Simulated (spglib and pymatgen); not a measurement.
```cif
data_S18Ti9V3
_chemical_formula_sum 'Ti9 V3 S18'
_space_group_name_H-M_alt 'R-3 :H'
_space_group_IT_number 148
_space_group_name_Hall '-R 3'
_cell_length_a 5.91630
_cell_length_b 5.91630
_cell_length_c 17.58960
_cell_angle_alpha 90.000
_cell_angle_beta 90.000
_cell_angle_gamma 120.000
loop_
_atom_site_label
_atom_site_type_symbol
_atom_site_symmetry_multiplicity
_atom_site_Wyckoff_symbol
_atom_site_fract_x
_atom_site_fract_y
_atom_site_fract_z
_atom_site_occupancy
Ti1 Ti 3 a 0.00000 0.00000 0.00000 1
Ti2 Ti 6 c 0.00000 0.00000 0.33064 1
V1 V 3 b 0.00000 0.00000 0.50000 1
S1 S 18 f 0.00410 0.33518 0.08242 1
```

Question: Which lines does a powder of this crystal give with Cu Kα radiation (λ = 1.54184 Å)?

Answer: Simulated powder pattern, Cu Kα, λ = 1.54184 Å (kinematic, ideal powder, no thermal factors, no anomalous dispersion; the 30 strongest lines at most, above 1 %, up to 2θ = 90°):

```tsv
2θ (°)	d (Å)	I/Imax (%)	hkl
15.11	5.863	31	(0003)
18.03	4.919	17	(1 0 -1 1)
20.06	4.427	13	(0 1 -1 2)
26.72	3.337	7.0	(1 0 -1 4)
30.21	2.958	15	(1 1 -2 0)
30.83	2.900	5.1	(0 1 -1 5)
33.94	2.641	94	(2 -1 -1 3)+(1 1 -2 3)
35.41	2.535	2.4	(0 2 -2 1)
36.53	2.460	1.9	(2 0 -2 2)
39.96	2.256	1.2	(1 0 -1 7)
40.76	2.214	2.7	(0 2 -2 4)
43.46	2.082	100	(2 -1 -1 6)+(1 1 -2 6)
43.71	2.071	2.1	(2 0 -2 5)
47.22	1.925	2.2	(2 1 -3 1)+(3 -1 -2 1)
48.11	1.891	1.9	(1 2 -3 2)+(3 -2 -1 2)
51.57	1.772	2.2	(2 1 -3 4)+(3 -1 -2 4)
53.67	1.708	45	(3 0 -3 0)
54.05	1.697	2.0	(1 2 -3 5)+(3 -2 -1 5)
55.21	1.664	1.2	(1 0 -1 10)
56.09	1.640	4.7	(3 0 -3 3)+(0 3 -3 3)
56.43	1.631	19	(1 1 -2 9)+(2 -1 -1 9)
62.83	1.479	1.6	(2 2 -4 0)
63.46	1.466	8.6	(0 0 0 12)
65.03	1.434	12	(2 2 -4 3)+(4 -2 -2 3)
71.44	1.321	20	(2 2 -4 6)+(4 -2 -2 6)
71.88	1.313	1.8	(1 1 -2 12)+(2 -1 -1 12)
73.66	1.286	1.3	(0 3 -3 9)+(3 0 -3 9)
81.64	1.179	6.5	(4 -2 -2 9)+(2 2 -4 9)
87.75	1.112	21	(0 3 -3 12)+(3 0 -3 12)
89.16	1.098	10	(5 -4 -1 3)+(5 -1 -4 3)
```

Coordinates from mp-1217148 of the Materials Project (computed, not measured). Analysis: spglib and pymatgen, 0.01 Å.
